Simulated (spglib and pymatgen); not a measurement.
```
MnCd4S5
1.0
    2.08241     1.20228    16.93659
   -2.08241     1.20228    16.93659
    0.00000    -2.40456    16.93659
Mn Cd S
1 4 5
Direct
  0.59960   0.59960   0.59960
  0.99873   0.99873   0.99873
  0.39980   0.39980   0.39980
  0.80033   0.80033   0.80033
  0.20187   0.20187   0.20187
  0.04927   0.04927   0.04927
  0.45000   0.45000   0.45000
  0.85073   0.85073   0.85073
  0.25277   0.25277   0.25277
  0.64730   0.64730   0.64730
```

Problem. Give the reciprocal lattice vectors (with 2π) and the volume of the Brillouin zone.

Solution. rows in 1/Å:
```
 1.5086   0.8710   0.1237
-1.5086   0.8710   0.1237
 0.0000  -1.7420   0.1237
```

Zone volume 0.9750 Å⁻³.

Problem. How many irreducible k-points remain of a Γ-centred 9×9×9 mesh, with time reversal?

Solution. 85 of 729.

Coordinates from mp-1221678 of the Materials Project (computed, not measured). (spglib and pymatgen; tolerance 0.01 Å.)
